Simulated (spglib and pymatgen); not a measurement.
```
CELL_PARAMETERS angstrom
      7.35154     0.00000     0.00000
     -3.67577     6.36662     0.00000
      0.00000     0.00000     7.40606
ATOMIC_POSITIONS crystal
  Zr 0.40445 0.01888 0.25000
  Zr 0.61443 0.59555 0.25000
  Zr 0.98112 0.38557 0.25000
  Zr 0.01888 0.40445 0.75000
  Zr 0.59555 0.61443 0.75000
  Zr 0.38557 0.98112 0.75000
  Sn 0.27038 0.27038 0.50000
  Sn 0.00000 0.72962 0.00000
  Sn 0.72962 0.00000 0.50000
  Sn 0.27038 0.27038 0.00000
  Sn 0.00000 0.72962 0.50000
  Sn 0.72962 0.00000 0.00000
  Ir 0.66667 0.33333 0.53854
  Ir 0.66667 0.33333 0.96146
  Ir 0.33333 0.66667 0.03854
  Ir 0.33333 0.66667 0.46146
  Ir 0.00000 0.00000 0.75000
  Ir 0.00000 0.00000 0.25000
```

### Question
Convert this structure to an XYZ file.

### Answer

```xyz
18
Lattice="7.3515 0.0000 0.0000 -3.6758 6.3666 0.0000 0.0000 0.0000 7.4061" Properties=species:S:1:pos:R:3 pbc="T T T"
Zr     2.9039     0.1202     1.8515
Zr     2.3279     3.7916     1.8515
Zr     5.7955     2.4548     1.8515
Zr    -1.3479     2.5750     5.5545
Zr     2.1197     3.9118     5.5545
Zr    -0.7718     6.2464     5.5545
Sn     0.9939     1.7214     3.7030
Sn    -2.6819     4.6452     0.0000
Sn     5.3638     0.0000     3.7030
Sn     0.9939     1.7214     0.0000
Sn    -2.6819     4.6452     3.7030
Sn     5.3638     0.0000     0.0000
Ir     3.6758     2.1222     3.9885
Ir     3.6758     2.1222     7.1206
Ir     0.0000     4.2444     0.2854
Ir     0.0000     4.2444     3.4176
Ir     0.0000     0.0000     5.5545
Ir     0.0000     0.0000     1.8515
```

Coordinates from mp-607139 of the Materials Project (computed, not measured). Analysis: spglib and pymatgen, 0.01 Å.
